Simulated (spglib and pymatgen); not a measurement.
**SmFe2Co2B in Cmm2**

Space group Cmm2 (No. 35); a = 5.106 Å, b = 8.918 Å, c = 6.890 Å, α = β = γ = 90.00°

```csv
atom,site,symmetry,x,y,z
Sm,2b,mm2,0.0000,0.5000,0.0024
Sm,2b,mm2,0.0000,0.5000,0.4927
Fe,4c,..2,0.2500,0.2500,0.7124
Fe,4e,m..,0.0000,0.1677,0.0030
Co,2a,mm2,0.0000,0.0000,0.2887
Co,4c,..2,0.2500,0.2500,0.2899
Co,2a,mm2,0.0000,0.0000,0.7123
B,4e,m..,0.0000,0.1650,0.4965
```

In the conventional cell, repeated periodically, the Co atom at (0.0000, 0.0000, 0.2887) of the first cell is replaced by Sc; no atom relaxes.

Task: What space group results, and how do the sites split?

Result: Orthorhombic, point group mm2 (order 4, from 4), Pearson symbol oP24. (No energy is implied.) Sites in one of the equivalent settings:

Space group Pmm2 (No. 25); a = 5.1056 Å, b = 8.9177 Å, c = 6.8904 Å, α = β = γ = 90.00°

```json
[
 {"atom": "Sm", "site": "1c", "symmetry": "mm2", "x": "0.5000", "y": "0.0000", "z": "0.0024"},
 {"atom": "Sm", "site": "1c", "symmetry": "mm2", "x": "0.5000", "y": "0.0000", "z": "0.4927"},
 {"atom": "Fe", "site": "4i", "symmetry": "1", "x": "0.2500", "y": "0.2500", "z": "0.7124"},
 {"atom": "Fe", "site": "2h", "symmetry": "m..", "x": "0.5000", "y": "0.3323", "z": "0.0030"},
 {"atom": "Fe", "site": "2g", "symmetry": "m..", "x": "0.0000", "y": "0.1677", "z": "0.0030"},
 {"atom": "Sc", "site": "1a", "symmetry": "mm2", "x": "0.0000", "y": "0.0000", "z": "0.2887"},
 {"atom": "Co", "site": "4i", "symmetry": "1", "x": "0.2500", "y": "0.2500", "z": "0.2899"},
 {"atom": "Co", "site": "1a", "symmetry": "mm2", "x": "0.0000", "y": "0.0000", "z": "0.7123"},
 {"atom": "B", "site": "2h", "symmetry": "m..", "x": "0.5000", "y": "0.3350", "z": "0.4965"},
 {"atom": "B", "site": "2g", "symmetry": "m..", "x": "0.0000", "y": "0.1650", "z": "0.4965"},
 {"atom": "Sm", "site": "1b", "symmetry": "mm2", "x": "0.0000", "y": "0.5000", "z": "0.0024"},
 {"atom": "Sm", "site": "1b", "symmetry": "mm2", "x": "0.0000", "y": "0.5000", "z": "0.4927"},
 {"atom": "Co", "site": "1d", "symmetry": "mm2", "x": "0.5000", "y": "0.5000", "z": "0.2887"},
 {"atom": "Co", "site": "1d", "symmetry": "mm2", "x": "0.5000", "y": "0.5000", "z": "0.7123"}
]
```

The structure is the DFT-relaxed one (GGA, GGA+U or r2SCAN) of Materials Project entry mp-1219073. By spglib and pymatgen, symprec 0.01 Å.
